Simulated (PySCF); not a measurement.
Gas-phase reaction: NH₂ + N + 2 Cl + Si₂H₆ = 2 SiH₂ClNH₂

Computed with PySCF and rigid-rotor harmonic-oscillator thermochemistry at 1 bar. † marks an energy on the PBE0/def2-TZVP geometry and frequencies; other levels use their own. MP2 freezes the core. Open shells (unrestricted): NH₂ (multiplicity 2), N (multiplicity 4), Cl (multiplicity 2, electronic degeneracy 6); the rest are closed-shell singlets. Spin-orbit splitting is ignored; it lowers the true energy and changes the entropy of Cl. B3LYP is the form with VWN-RPA correlation. SiH₂ClNH₂: computed as isolated molecules; such fragments, hydroxides, amides, oligomers or adducts are transient or little studied in the gas. MP2 isn't extrapolated to the basis-set limit; its ΔH°(298 K) is -1362.7 kJ in def2-SVP and -1492.8 kJ in def2-TZVPP. The harmonic model lacks anharmonicity and excited electronic states, which grow with temperature; levels with a mode under 35 cm⁻¹ are left out. Internal rotation in Si₂H₆, SiH₂ClNH₂ is treated as a harmonic vibration of one conformer, which makes the entropy rough.

ΔH° and ΔS° at 298 K: B3LYP/def2-TZVP† -1406 kJ, -370 J/K; BLYP/def2-TZVP† -1404 kJ, -370 J/K; HF/def2-TZVP† -963 kJ, -370 J/K; M06-2X/def2-TZVP† -1480 kJ, -370 J/K; MP2/def2-SVP† -1363 kJ, -370 J/K; PBE/def2-SVP -1460 kJ, -372 J/K.

Question: With the heat capacities included, give log10 K (1 bar) at 600, 800, 1000, 1400, 1600 K from B3LYP/def2-TZVP†, BLYP/def2-TZVP†, HF/def2-TZVP†, M06-2X/def2-TZVP†, MP2/def2-SVP†, PBE/def2-SVP.

Answer: 
```json
[
 {"T (K)": "600", "B3LYP/def2-TZVP†": "102.9", "BLYP/def2-TZVP†": "102.7", "HF/def2-TZVP†": "64.3", "M06-2X/def2-TZVP†": "109.3", "MP2/def2-SVP†": "99.1", "PBE/def2-SVP": "107.5"},
 {"T (K)": "800", "B3LYP/def2-TZVP†": "72.2", "BLYP/def2-TZVP†": "72.0", "HF/def2-TZVP†": "43.2", "M06-2X/def2-TZVP†": "77.0", "MP2/def2-SVP†": "69.3", "PBE/def2-SVP": "75.6"},
 {"T (K)": "1000", "B3LYP/def2-TZVP†": "53.7", "BLYP/def2-TZVP†": "53.6", "HF/def2-TZVP†": "30.6", "M06-2X/def2-TZVP†": "57.6", "MP2/def2-SVP†": "51.5", "PBE/def2-SVP": "56.5"},
 {"T (K)": "1400", "B3LYP/def2-TZVP†": "32.7", "BLYP/def2-TZVP†": "32.6", "HF/def2-TZVP†": "16.1", "M06-2X/def2-TZVP†": "35.5", "MP2/def2-SVP†": "31.1", "PBE/def2-SVP": "34.6"},
 {"T (K)": "1600", "B3LYP/def2-TZVP†": "26.1", "BLYP/def2-TZVP†": "26.0", "HF/def2-TZVP†": "11.6", "M06-2X/def2-TZVP†": "28.5", "MP2/def2-SVP†": "24.7", "PBE/def2-SVP": "27.8"}
]
```
